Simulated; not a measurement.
**para diethynylbenzene with thiolate ends, between Au (111) faces with pyramids**

Aim: how well does this molecule conduct, and through which levels?

Calculated with an electronic-structure code; DFT PBE, plane waves, PAW; relaxation of a junction, electrodes held but for their tips, in the first sound run; inputs show where later runs differ.

### Step 1. Set-up

The cell holds 105 atoms: 89 Au, 2 S, 10 C and 4 H. Its edges and angles: a = 8.825 Å, b = 8.825 Å, c = 41.401 Å, α = 90.0°, β = 90.0°, γ = 60.0°. Electrodes: Au (111) 3x3 face with a four-atom pyramid; the apex atoms were set 12.916 Å apart; the free molecule is SC#Cc1ccc(C#CS)cc1. Regions: lower lead, 49 atoms (49 Au); bridge, 16 atoms (2 S, 10 C and 4 H); upper lead, 40 atoms (40 Au). The structure is stacked along c, and the current runs across the ab planes.

### Step 2. Relaxing the junction

The bridge and the electrodes' tips relax, while 81 atoms stay at the lead's spacing, so that the ends still repeat as a lead.

input.yaml

```yaml
crystal:
  lattice:
    - [8.8246926292, 0.0, 0.0]
    - [4.4123463146, 7.6424079975, 0.0]
    - [0.0, 0.0, 41.4010464713]
  atoms:
    - { symbol: Au, position: [0.5, 0.5, 0.0] }
    - { symbol: Au, position: [0.5, 0.833333333, 0.0] }
    - { symbol: Au, position: [0.5, 0.166666667, 0.0] }
    - { symbol: Au, position: [0.833333333, 0.5, 0.0] }
    - { symbol: Au, position: [0.833333333, 0.833333333, 0.0] }
    - { symbol: Au, position: [0.833333333, 0.166666667, 0.0] }
    - { symbol: Au, position: [0.166666667, 0.5, 0.0] }
    - { symbol: Au, position: [0.166666667, 0.833333333, 0.0] }
    - { symbol: Au, position: [0.166666667, 0.166666667, 0.0] }
    - { symbol: Au, position: [0.611111111, 0.611111111, 0.058012474] }
    - { symbol: Au, position: [0.611111111, 0.944444444, 0.058012474] }
    - { symbol: Au, position: [0.611111111, 0.277777778, 0.058012474] }
    - { symbol: Au, position: [0.944444444, 0.611111111, 0.058012474] }
    - { symbol: Au, position: [0.944444444, 0.944444444, 0.058012474] }
    - { symbol: Au, position: [0.944444444, 0.277777778, 0.058012474] }
    - { symbol: Au, position: [0.277777778, 0.611111111, 0.058012474] }
    - { symbol: Au, position: [0.277777778, 0.944444444, 0.058012474] }
    - { symbol: Au, position: [0.277777778, 0.277777778, 0.058012474] }
    - { symbol: Au, position: [0.722222222, 0.722222222, 0.116024947] }
    - { symbol: Au, position: [0.722222222, 0.055555556, 0.116024947] }
    - { symbol: Au, position: [0.722222222, 0.388888889, 0.116024947] }
    - { symbol: Au, position: [0.055555556, 0.722222222, 0.116024947] }
    - { symbol: Au, position: [0.055555556, 0.055555556, 0.116024947] }
    - { symbol: Au, position: [0.055555556, 0.388888889, 0.116024947] }
    - { symbol: Au, position: [0.388888889, 0.722222222, 0.116024947] }
    - { symbol: Au, position: [0.388888889, 0.055555556, 0.116024947] }
    - { symbol: Au, position: [0.388888889, 0.388888889, 0.116024947] }
    - { symbol: Au, position: [0.833333333, 0.833333333, 0.174037421] }
    - { symbol: Au, position: [0.833333333, 0.166666667, 0.174037421] }
    - { symbol: Au, position: [0.833333333, 0.5, 0.174037421] }
[... 69 atom lines left out ...]
    - { symbol: Au, position: [0.055555556, 0.722222222, 0.941987526] }
    - { symbol: Au, position: [0.055555556, 0.055555556, 0.941987526] }
    - { symbol: Au, position: [0.055555556, 0.388888889, 0.941987526] }
    - { symbol: Au, position: [0.388888889, 0.722222222, 0.941987526] }
    - { symbol: Au, position: [0.388888889, 0.055555556, 0.941987526] }
    - { symbol: Au, position: [0.388888889, 0.388888889, 0.941987526] }
kpoints:
  mp_grid: { grid: [2, 2, 1] }
scf:
  occupations: { method: fermi_dirac, width: 0.1 }
hamiltonian:
  xc: pbe
relax:
  constraints:
    - { sites: [0, 1, 2, 3, 4, 5, 6, 7, 8, 9, 10, 11, 12, 13, 14, 15, 16, 17, 18, 19, 20, 21, 22, 23, 24, 25, 26, 27, 28, 29, 30, 31, 32, 33, 34, 35, 36, 37, 38, 39, 40, 41, 42, 43, 44, 69, 70, 71, 72, 73, 74, 75, 76, 77, 78, 79, 80, 81, 82, 83, 84, 85, 86, 87, 88, 89, 90, 91, 92, 93, 94, 95, 96, 97, 98, 99, 100, 101, 102, 103, 104] }
  f_tol: 0.05
  max_steps: 35
```

Started as:

```console
dft run input.yaml --threads 16 --pin off --max-ram 61440MiB --backend cuda --events-out ev --progress --plain --runs-dir out
```

Numbers of over 12 decimals in the logs are rounded to 6 here.

Output:

```text
Engine: dft, aarch64-unknown-linux-gnu
Pseudopotentials: kind: paw
Pseudopotential: Au, paw, valence charge 19, recommended cutoff 420 eV (normal), Au.paw
Pseudopotential: S, paw, valence charge 6, recommended cutoff 420 eV (normal), S.paw
Pseudopotential: C, paw, valence charge 4, recommended cutoff 420 eV (normal), C.paw
Pseudopotential: H, paw, valence charge 1, recommended cutoff 420 eV (normal), H.paw
Functional definition: PBE
  parameter kappa = 0.804
  parameter beta = 0.066725
  exchange = pbe_x(kappa = kappa, mu = beta*pi^2/3)
  correlation = pbe_c(beta = beta)
[...]
Crystal: 105 atoms, lattice volume = 2792.165 Å³
Basis set: ecut = 420 eV, 54541 PW (Γ), exchange–correlation on 120×120×576 points (8 copies of the dense FFT grid, shifted against one another)
Bands: 1049, of which v1, the nominal top of the filled ones, is band 874 counted from 1 (873 counted from 0)
Symmetry: 1 space group operations
Space group: P1 (ITA 1), of the structure as read, at distance tolerance 1.4e-4 Å
k-points: 4
Non-local potential: Au, projectors of the file, l = 0: 3, l = 1: 2, l = 2: 2, l = 3: 1
Non-local potential: S, projectors of the file, l = 0: 2, l = 1: 2, l = 2: 2
Non-local potential: C, projectors of the file, l = 0: 2, l = 1: 2, l = 2: 1
Non-local potential: H, projectors of the file, l = 0: 2, l = 1: 1
PAW form: soft (Blöchl's): semilocal exchange-correlation on the pseudo side does not see the compensation charge
PAW one-centre angular grid: Au, 590 points (default); XC on 64 Gauss nodes
PAW one-centre angular grid: S, 110 points (default); XC on 64 Gauss nodes
PAW one-centre angular grid: C, 110 points (default); XC on 64 Gauss nodes
PAW one-centre angular grid: H, 110 points (default); XC on 64 Gauss nodes
Initial density: superposition of atomic densities (neutral atoms: chi_scale 0, normalization atom), corrected by the library's trained network
Initial wavefunctions: pseudopotential atomic-orbital guess
[...]
Functional: x = pbe(κ = 0.804, μ = 0.219515), c = pbe(β = 0.066725)
SCF iter   1: F=—  HF=-1174650.617813 eV  |F-HF|=—  |Δ(HF+E_count)|=         —  Δρ=4.91e-3  dr2=3.80e1  ethr=1.77e-3  ⟨swp⟩=6.0  Hψ=16020  notcnv=0  defer=175
preconditioner: auto → LDOS  [metal: Δε(μ)=0.034 eV  Ē_g=8.955 eV  σ=0.100 eV  W_gap=0.08  n_scr=776 (ndim 8)  ℏωp=22.6 eV  f_vac=0.350  D(μ)=47.77/eV (n_scr^D=280)  β→1.0]
SCF iter   2: F=—  HF=-1174651.171247 eV  |F-HF|=—  |Δ(HF+E_count)|=   5.53e-1  Δρ=1.36e-2  dr2=9.67e1  ethr=1.77e-3  ⟨swp⟩=2.0  Hψ=5215  notcnv=0  defer=436  recentre
[...]
SCF iter   9: F=-1174649.734858 eV  HF=-1174649.734874 eV  |F-HF|=1.60e-5  |Δ(HF+E_count)|=   1.98e-6  Δρ=1.07e-5  dr2=1.89e-5  ethr=3.58e-9  ⟨swp⟩=4.0  Hψ=11382  notcnv=0
SCF 1 converged in 9 iterations: F = -1174649.734858 eV  dr2 = 1.89e-5
  greatest PAW one-centre occupation: 1.000 electrons in one spin orbital (limit 2), on the Au atom at site 74 (counted from 0), in its partial waves of l = 0
relax step   1: F+E_penalty+E_count = -1174649.73485811 eV  Δ(F+E_penalty+E_count) = +0.000e0 eV  max|allowed force component| = 3.243e0 eV/Å  Δτ_max = 0.0000 Å  (9 SCF iters, dr2 threshold 6.25e-5 eV, accepted)
[...]
iter 1 solved again at ethr=6.24e-5 eV; its pass at ethr=3.10e-3 eV (dr2=1.09e0 eV) is discarded
SCF iter   1: F=—  HF=-1174650.713174 eV  |F-HF|=—  |Δ(HF+E_count)|=         —  Δρ=4.08e-3  dr2=7.56e-1  ethr=6.24e-5  ⟨swp⟩=2.0  Hψ=15310  notcnv=0  defer=508
preconditioner: auto → LDOS  [metal: Δε(μ)=0.023 eV  Ē_g=9.157 eV  σ=0.100 eV  W_gap=0.06  n_scr=776 (ndim 8)  ℏωp=22.6 eV  f_vac=0.353  D(μ)=44.42/eV (n_scr^D=244)  β→1.0]
SCF iter   2: F=—  HF=-1174650.697422 eV  |F-HF|=—  |Δ(HF+E_count)|=   1.58e-2  Δρ=2.38e-3  dr2=2.64e-1  ethr=4.33e-5  ⟨swp⟩=3.0  Hψ=8410  notcnv=0  defer=508
[...]
SCF iter   6: F=-1174650.642904 eV  HF=-1174650.642922 eV  |F-HF|=1.81e-5  |Δ(HF+E_count)|=   1.18e-5  Δρ=2.12e-5  dr2=2.40e-5  ethr=5.72e-9  ⟨swp⟩=3.0  Hψ=13312  notcnv=0
SCF 2 converged in 6 iterations: F = -1174650.642904 eV  dr2 = 2.40e-5
  greatest PAW one-centre occupation: 1.000 electrons in one spin orbital (limit 2), on the Au atom at site 39 (counted from 0), in its partial waves of l = 0
relax step   2: F+E_penalty+E_count = -1174650.64290368 eV  Δ(F+E_penalty+E_count) = -9.080e-1 eV  max|allowed force component| = 1.071e0 eV/Å  Δτ_max = 0.1970 Å  (6 SCF iters, dr2 threshold 1.00e-4 eV, accepted)
[...]
SCF 3 converged in 6 iterations: F = -1174650.893879 eV  dr2 = 8.21e-6
relax step   3: F+E_penalty+E_count = -1174650.89387920 eV  Δ(F+E_penalty+E_count) = -2.510e-1 eV  max|allowed force component| = 3.061e-1 eV/Å  Δτ_max = 0.1969 Å  (6 SCF iters, dr2 threshold 7.16e-5 eV, accepted)
[...]
relax step   4: F+E_penalty+E_count = -1174650.91546428 eV  Δ(F+E_penalty+E_count) = -2.159e-2 eV  max|allowed force component| = 1.529e-1 eV/Å  Δτ_max = 0.0442 Å  (5 SCF iters, dr2 threshold 7.66e-6 eV, accepted)
[...]
relax step   5: F+E_penalty+E_count = -1174650.92737268 eV  Δ(F+E_penalty+E_count) = -1.191e-2 eV  max|allowed force component| = 5.417e-2 eV/Å  Δτ_max = 0.0600 Å  (7 SCF iters, accepted)
[...]
SCF 6 converged in 6 iterations: F = -1174650.928458 eV  dr2 = 8.00e-8
relax step   6: F+E_penalty+E_count = -1174650.92845813 eV  Δ(F+E_penalty+E_count) = -1.085e-3 eV  max|allowed force component| = 4.183e-2 eV/Å  Δτ_max = 0.0188 Å  (6 SCF iters, accepted)
SCF converged after 6 iterations
[...]
- { symbol: Au, position: [0.721770, 0.382102, 0.286114] }
    - { symbol: Au, position: [0.381672, 0.736656, 0.283851] }
    - { symbol: Au, position: [0.486404, 0.527196, 0.335363] }
    - { symbol: S, position: [0.369466, 0.761103, 0.371381] }
    - { symbol: C, position: [0.413043, 0.673917, 0.407741] }
    - { symbol: C, position: [0.439862, 0.620255, 0.435800] }
    - { symbol: C, position: [0.470100, 0.559758, 0.467743] }
    - { symbol: C, position: [0.347057, 0.529259, 0.484230] }
    - { symbol: C, position: [0.376448, 0.470456, 0.515750] }
    - { symbol: C, position: [0.529838, 0.440238, 0.532260] }
    - { symbol: C, position: [0.652891, 0.470716, 0.515771] }
    - { symbol: C, position: [0.623500, 0.529520, 0.484251] }
    - { symbol: C, position: [0.560077, 0.379735, 0.564202] }
    - { symbol: C, position: [0.586897, 0.326072, 0.592260] }
    - { symbol: S, position: [0.630469, 0.238880, 0.628620] }
    - { symbol: H, position: [0.229041, 0.552921, 0.471546] }
    - { symbol: H, position: [0.282207, 0.446550, 0.528415] }
    - { symbol: H, position: [0.770936, 0.446998, 0.528451] }
    - { symbol: H, position: [0.717771, 0.553364, 0.471581] }
    - { symbol: Au, position: [0.513584, 0.472802, 0.664636] }
    - { symbol: Au, position: [0.603872, 0.617891, 0.713886] }
    - { symbol: Au, position: [0.278226, 0.617899, 0.713887] }
    - { symbol: Au, position: [0.618331, 0.263345, 0.716148] }
    - { symbol: Au, position: [0.388889, 0.388889, 0.767950] }
    - { symbol: Au, position: [0.388889, 0.722222222, 0.767950] }
    - { symbol: Au, position: [0.388889, 0.055556, 0.767950] }
    - { symbol: Au, position: [0.722222, 0.388889, 0.767950] }
    - { symbol: Au, position: [0.722222, 0.722222222, 0.767950] }
    - { symbol: Au, position: [0.722222222, 0.055556, 0.767950] }
    - { symbol: Au, position: [0.055556, 0.388889, 0.767950] }
    - { symbol: Au, position: [0.055556, 0.722222222, 0.767950] }
    - { symbol: Au, position: [0.055555556, 0.055556, 0.767950] }
    - { symbol: Au, position: [0.500000, 0.500000, 0.825963] }
    - { symbol: Au, position: [0.500000, 0.833333, 0.825963] }
    - { symbol: Au, position: [0.500000, 0.166667, 0.825963] }
    - { symbol: Au, position: [0.833333, 0.500000, 0.825963] }
    - { symbol: Au, position: [0.833333333, 0.833333, 0.825963] }
    - { symbol: Au, position: [0.833333, 0.166667, 0.825963] }
    - { symbol: Au, position: [0.166667, 0.500000, 0.825963] }
    - { symbol: Au, position: [0.166667, 0.833333, 0.825963] }
    - { symbol: Au, position: [0.166667, 0.166667, 0.825963] }
    - { symbol: Au, position: [0.611111111, 0.611111111, 0.883975] }
    - { symbol: Au, position: [0.611111, 0.944444, 0.883975] }
    - { symbol: Au, position: [0.611111, 0.277777778, 0.883975] }
    - { symbol: Au, position: [0.944444, 0.611111111, 0.883975] }
    - { symbol: Au, position: [0.944444444, 0.944444, 0.883975] }
    - { symbol: Au, position: [0.944444, 0.277777778, 0.883975] }
    - { symbol: Au, position: [0.277778, 0.611111111, 0.883975] }
    - { symbol: Au, position: [0.277778, 0.944444, 0.883975] }
    - { symbol: Au, position: [0.277778, 0.277777778, 0.883975] }
    - { symbol: Au, position: [0.722222, 0.722222222, 0.941988] }
    - { symbol: Au, position: [0.722222222, 0.055556, 0.941988] }
    - { symbol: Au, position: [0.722222, 0.388889, 0.941988] }
    - { symbol: Au, position: [0.055556, 0.722222222, 0.941988] }
    - { symbol: Au, position: [0.055555556, 0.055556, 0.941988] }
    - { symbol: Au, position: [0.055556, 0.388889, 0.941988] }
    - { symbol: Au, position: [0.388889, 0.722222222, 0.941988] }
    - { symbol: Au, position: [0.388889, 0.055556, 0.941988] }
    - { symbol: Au, position: [0.388889, 0.388889, 0.941988] }
```

It took 15 s on 1 × NVIDIA GB200 with 16 threads of Arm Neoverse V2, shared host; peak memory 2.2 GiB.

This run has no spin polarisation although its electron count is odd.

The steps of the relaxation:

```tsv
step	energy less that of the first step (eV)	largest force component (eV/Å)
1	0.0000	3.2426
2	-0.9080	1.0707
3	-1.1590	0.3061
4	-1.1806	0.1529
5	-1.1925	0.0542
6	-1.1936	0.0418
```

The atoms that moved most (Å):

```tsv
atom	dx	dy	dz	length
Au49	0.000	0.208	-0.358	0.414
Au66	0.000	-0.208	0.358	0.414
Au48	0.000	0.110	-0.257	0.280
Au69	0.000	-0.110	0.257	0.280
Au68	0.034	0.052	0.163	0.175
Au46	0.034	-0.052	-0.163	0.175
Au47	-0.034	-0.052	-0.163	0.175
Au67	-0.034	0.052	0.163	0.175
```

Numbers from this step:

```yaml
energy_at_zero_smearing: -1174650.2034 eV
```

The largest force component on a free atom ends at 0.042 eV/Å, under the limit of 0.05. The apex atoms end 13.64 Å apart, and their nearest bridge atoms lie at 2.33 Å (Au–S) and 2.33 Å (Au–S).

[end of part 1 of 3]

[Logs are printed without paths, hosts, clocks, repeated set-up lines and the standing remarks that a program may print on its own settings, such as how far it seeks lower states.]

[Hosts, paths, dates, database ids (printed as entryN), source tags and the programs' standing remarks are cut or masked in the printed files.]
